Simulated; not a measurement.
# Cost against accuracy: kpoints.mp_grid.grid for Li3Bi (P1, 4 atoms in the cell)

```xyz
4
Lattice="0.0000 3.3455 3.3455 3.3455 0.0000 3.3455 3.3455 3.3455 0.0000" Properties=species:S:1:pos:R:3 pbc="T T T"
Li     4.9956     4.9363     4.9377
Li     1.6105     1.7482     1.6794
Li     3.3708     3.3301     3.3376
Bi     0.0595     0.0218     0.0819
```

Level of theory: PBE0 (plane waves, PAW).

Base settings: basis.ecutwfc = 30.9 Ry; kpoints.mp_grid.grid = 5 5 5; hamiltonian.xc = pbe0; hamiltonian.pseudopotentials = {kind: paw}, with the files named one by one; scf.occupations.method = gaussian; scf.occupations.width = 0.0037 Ry.

Misses are taken against the tightest run, 6 6 6, which need not be fully converged itself. The energy is the free energy per atom.

Core times come from one kind of shared machine and are given to one figure; runs under 30 s give none.

The starting cell comes from a database of computed structures (which also holds hypothetical and non-ambient phases and stackings), without a prior relaxation at this level. Its atoms were displaced at random from the sites of space group no. 225. The program's pressure includes its estimate of the finite-basis (Pulay) stress.

The runs (kpoints.mp_grid.grid): 2 2 2 | 3 3 3 | 4 4 4 | 5 5 5 | 6 6 6.

### Question
Which is the coarsest setting among those run that, with all tighter ones, holds the energy within 20 meV/atom of the reference, and what does it save?

### Answer
4 4 4, off by 16 meV/atom; it needs about 0.2 of the reference's time.

### Question
Which is the coarsest setting among those run that, with all tighter ones, holds the energy within 10 meV/atom of the reference, and what does it save?

### Answer
5 5 5, off by 3.7 meV/atom; its saving against the reference is no more than about a factor of 2 in time.

### Question
What does the step from 4 4 4 to 5 5 5 buy?

### Answer
It takes the miss in the energy from 16 to 3.7 meV/atom, for roughly 2 times the time.

```tsv
kpoints.mp_grid.grid	energy less reference (meV/atom)	pressure less reference (GPa)	largest difference in the force on any atom (eV/Å)	core time / reference (rough)
2 2 2	376.17	2.10	0.284	–
3 3 3	67.88	0.24	0.065	0.09
4 4 4	16.18	0.02	0.018	0.2
5 5 5	3.68	0.00	0.005	0.5
6 6 6	0.00	0.00	0.000	1
```

The last two settings still differ by 3.7 meV/atom, so the table cannot show that the reference is converged.

Keys are those of the program.
